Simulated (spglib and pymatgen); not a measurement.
## CaSiPt: a form to analyse

Space group Pnma (No. 62); a = 7.174 Å, b = 4.373 Å, c = 7.260 Å, α = β = γ = 90.00°

| atom | site | symmetry | x | y | z |
|---|---|---|---|---|---|
| Ca | 4c | .m. | 0.0057 | 0.7500 | 0.3110 |
| Si | 4c | .m. | 0.3261 | 0.2500 | 0.4181 |
| Pt | 4c | .m. | 0.1907 | 0.2500 | 0.0970 |

Which reflections appear in the electron diffraction pattern down [1 -1 0]?

one of each Friedel pair, out to 0.68 1/Å (kinematic intensities, thin crystal, no double diffraction; above 0.5 % of the strongest):

```json
[
 {"hkl": "002", "g (1/Å)": "0.275", "d (Å)": "3.630", "I (%)": "4.4"},
 {"hkl": "111", "g (1/Å)": "0.301", "d (Å)": "3.320", "I (%)": "37"},
 {"hkl": "1 1 -1", "g (1/Å)": "0.301", "d (Å)": "3.320", "I (%)": "37"},
 {"hkl": "112", "g (1/Å)": "0.384", "d (Å)": "2.603", "I (%)": "100"},
 {"hkl": "1 1 -2", "g (1/Å)": "0.384", "d (Å)": "2.603", "I (%)": "100"},
 {"hkl": "113", "g (1/Å)": "0.492", "d (Å)": "2.031", "I (%)": "7.0"},
 {"hkl": "1 1 -3", "g (1/Å)": "0.492", "d (Å)": "2.031", "I (%)": "7.0"},
 {"hkl": "220", "g (1/Å)": "0.536", "d (Å)": "1.867", "I (%)": "21"},
 {"hkl": "004", "g (1/Å)": "0.551", "d (Å)": "1.815", "I (%)": "69"},
 {"hkl": "221", "g (1/Å)": "0.553", "d (Å)": "1.808", "I (%)": "7.4"},
 {"hkl": "2 2 -1", "g (1/Å)": "0.553", "d (Å)": "1.808", "I (%)": "7.4"},
 {"hkl": "222", "g (1/Å)": "0.602", "d (Å)": "1.660", "I (%)": "31"},
 {"hkl": "2 2 -2", "g (1/Å)": "0.602", "d (Å)": "1.660", "I (%)": "31"},
 {"hkl": "223", "g (1/Å)": "0.677", "d (Å)": "1.478", "I (%)": "10"},
 {"hkl": "2 2 -3", "g (1/Å)": "0.677", "d (Å)": "1.478", "I (%)": "10"}
]
```

Coordinates from mp-8983 of the Materials Project (computed, not measured). (spglib and pymatgen; tolerance 0.01 Å.)
